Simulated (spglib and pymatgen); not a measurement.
Simulated powder pattern, Co Kα, λ = 1.79026 Å (kinematic, ideal powder, no thermal factors, no anomalous dispersion; the 14 strongest lines at most, above 1 %, up to 2θ = 90°):

```
2θ (°)  I/Imax (%)
------  ----------
21.33           17
24.50           22
25.82           18
28.75           23
30.34           17
33.73           33
34.32          100
35.50           31
39.20           22
39.37           12
42.95           32
61.47           19
69.49           15
72.34           18
```

Question: Pick the candidate that matches the pattern.
A) AlAs, P6₃mc (No. 186), a = b = 4.0024 Å, c = 6.5778 Å, α = β = 90.00°, γ = 120.00°
B) Ba7Al13, P-3m1 (No. 164), a = b = 6.0607 Å, c = 17.3086 Å, α = β = 90.00°, γ = 120.00°
C) Ba7Al10, R-3m, hexagonal axes (No. 166), a = b = 6.0671 Å, c = 49.5643 Å, α = β = 90.00°, γ = 120.00°
D) Ba5P4, Cmce (No. 64), a = 16.7289 Å, b = 8.4306 Å, c = 8.5114 Å, α = β = γ = 90.00°

Answer: C, Ba7Al10, R-3m, hexagonal axes (No. 166), a = b = 6.0671 Å, c = 49.5643 Å, α = β = 90.00°, γ = 120.00°

Other candidates: Ba7Al13, DFT-relaxed, Materials Project mp-1952; AlAs, DFT-relaxed, Materials Project mp-8881; Ba5P4, DFT-relaxed, Materials Project mp-1105231.

Structure: Materials Project mp-570400, relaxed with DFT. Analysis: spglib and pymatgen, 0.01 Å.
